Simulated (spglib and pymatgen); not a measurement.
## Ce₁₂(ReC₃)₅ structure problem

Given:

```
CELL_PARAMETERS angstrom
     10.84515     0.00000     0.00000
     -5.42257     9.39218     0.00000
      0.00000     0.00000     5.21424
ATOMIC_POSITIONS crystal
  Ce 0.72690 0.18990 0.00000
  Ce 0.46300 0.27310 0.00000
  Ce 0.81010 0.53700 0.00000
  Ce 0.18990 0.72690 0.00000
  Ce 0.27310 0.46300 0.00000
  Ce 0.53700 0.81010 0.00000
  Ce 0.57350 0.57350 0.50000
  Ce 0.00000 0.42650 0.50000
  Ce 0.42650 0.00000 0.50000
  Ce 0.20900 0.20900 0.50000
  Ce 0.00000 0.79100 0.50000
  Ce 0.79100 0.00000 0.50000
  Re 0.84920 0.84920 0.00000
  Re 0.00000 0.15080 0.00000
  Re 0.15080 0.00000 0.00000
  Re 0.66667 0.33333 0.50000
  Re 0.33333 0.66667 0.50000
  C  0.71950 0.18470 0.50000
  C  0.46520 0.28050 0.50000
  C  0.81530 0.53480 0.50000
  C  0.18470 0.71950 0.50000
  C  0.28050 0.46520 0.50000
  C  0.53480 0.81530 0.50000
  C  0.67140 0.67140 0.00000
  C  0.00000 0.32860 0.00000
  C  0.32860 0.00000 0.00000
  C  0.54650 0.54650 0.00000
  C  0.00000 0.45350 0.00000
  C  0.45350 0.00000 0.00000
  C  0.21530 0.21530 0.00000
  C  0.00000 0.78470 0.00000
  C  0.78470 0.00000 0.00000
```

### Question
Determine the space group and list the independent atoms.

### Answer
Hexagonal, point group -6m2, Pearson symbol hP32; the primitive cell holds 32 atoms. Sites, in one of the equivalent choices of origin:

Space group P-62m (No. 189); a = b = 10.8451 Å, c = 5.2142 Å, α = β = 90.00°, γ = 120.00°

| atom | site | symmetry | x | y | z |
|---|---|---|---|---|---|
| Ce | 6j | m.. | 0.2731 | 0.4630 | 0.0000 |
| Ce | 3g | m2m | 0.5735 | 0.5735 | 0.5000 |
| Ce | 3g | m2m | 0.2090 | 0.2090 | 0.5000 |
| Re | 3f | m2m | 0.0000 | 0.1508 | 0.0000 |
| Re | 2d | -6.. | 0.3333 | 0.6667 | 0.5000 |
| C | 6k | m.. | 0.2805 | 0.4652 | 0.5000 |
| C | 3f | m2m | 0.0000 | 0.3286 | 0.0000 |
| C | 3f | m2m | 0.0000 | 0.4535 | 0.0000 |
| C | 3f | m2m | 0.2153 | 0.2153 | 0.0000 |

The structure is the DFT-relaxed one (GGA, GGA+U or r2SCAN) of Materials Project entry mp-1203675. (spglib and pymatgen; tolerance 0.01 Å.)
